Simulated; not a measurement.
The gradient vanishes at this geometry of [ZrCl2(CH3)]+ (point group Cs).

```xyz
7

Zr    -1.1037     0.0000     0.0182
Cl    -2.1311     0.0000     2.0733
Cl    -2.0717     0.0000    -2.0655
C      1.0356     0.0000     0.0181
H      1.4743     0.0000     1.0214
H      1.3982    -0.8823    -0.5327
H      1.3982     0.8823    -0.5327
```
Charge +1, spin multiplicity 1.

Task: A frequency calculation with B3LYP (VWN5)-D3(BJ)/def2-TZVP with def2 ECPs, restricted follows. What does it show?

Result: Saddle of order 2, 109i, 44i cm⁻¹. Vibrational wavenumbers (cm⁻¹): 109i, 44i, 94, 134, 254, 412 (the lowest ones). The lowest imaginary mode moves mainly H5, C4, H6, H7. Stepping along it and relaxing lowers the energy by 0.304 eV: the bonds are kept, in a shape that is pyramidal, angles summing to 315° (that point against this one: sorted bond angles differing by up to 19°; Cl–Zr–C–H torsions 57/64/177° against 0/58/122/180°), and the point group is then Cs (minimum). The finite-difference Hessian keeps the D3 coordination weights fixed.
